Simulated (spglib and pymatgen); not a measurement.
Space group Cmme (No. 67); a = 6.347 Å, b = 11.128 Å, c = 6.747 Å, α = β = γ = 90.00°

| atom | site | symmetry | x | y | z |
|---|---|---|---|---|---|
| K | 4g | mm2 | 0.0000 | 0.2500 | 0.3420 |
| K | 4a | 222 | 0.2500 | 0.0000 | 0.0000 |
| Na | 4b | 222 | 0.2500 | 0.5000 | 0.5000 |
| Fe | 4g | mm2 | 0.0000 | 0.7500 | 0.1658 |
| O | 4e | .2/m. | 0.2500 | 0.2500 | 0.0000 |
| O | 8m | m.. | 0.0000 | 0.1068 | 0.6856 |

Task: How many optical modes are there at Γ, of which symmetry, and which show in IR and Raman spectra?

Result: Point group mmm, 14 atoms in the primitive cell, 42 modes. Γ = 4Ag + 3B1g + 5B2g + 6B3g + 2Au + 8B1u + 7B2u + 7B3u. Acoustic: B1u + B2u + B3u. IR active: 7B1u + 6B2u + 6B3u. Raman active: 4Ag + 3B1g + 5B2g + 6B3g. Silent: 2Au. (Labels as in phonopy's character tables, standard setting.)

Structure: Materials Project mp-560924, relaxed with DFT. Analysis: spglib and pymatgen, 0.01 Å.
